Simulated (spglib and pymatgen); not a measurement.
Yb₃CoSn₆ in Cmcm

Space group Cmcm (No. 63); a = 4.732 Å, b = 16.012 Å, c = 13.273 Å, α = β = γ = 90.00°

| atom | site | symmetry | x | y | z |
|---|---|---|---|---|---|
| Yb | 8f | m.. | 0.0000 | 0.0982 | 0.5977 |
| Yb | 4c | m2m | 0.0000 | 0.0981 | 0.2500 |
| Co | 4c | m2m | 0.0000 | 0.2949 | 0.2500 |
| Sn | 8f | m.. | 0.0000 | 0.2448 | 0.0706 |
| Sn | 8f | m.. | 0.0000 | 0.5733 | 0.0769 |
| Sn | 4c | m2m | 0.0000 | 0.7313 | 0.2500 |
| Sn | 4c | m2m | 0.0000 | 0.4537 | 0.2500 |

### Question
Do the factor-group analysis of the Γ-point phonons.

### Answer
Point group mmm, 20 atoms in the primitive cell, 60 modes. Γ = 10Ag + 7B1g + 3B2g + 10B3g + 3Au + 10B1u + 10B2u + 7B3u. Acoustic: B1u + B2u + B3u. IR active: 9B1u + 9B2u + 6B3u. Raman active: 10Ag + 7B1g + 3B2g + 10B3g. Silent: 3Au. (Labels as in phonopy's character tables, standard setting.)

Coordinates from mp-569975 of the Materials Project (computed, not measured). (spglib and pymatgen; tolerance 0.01 Å.)
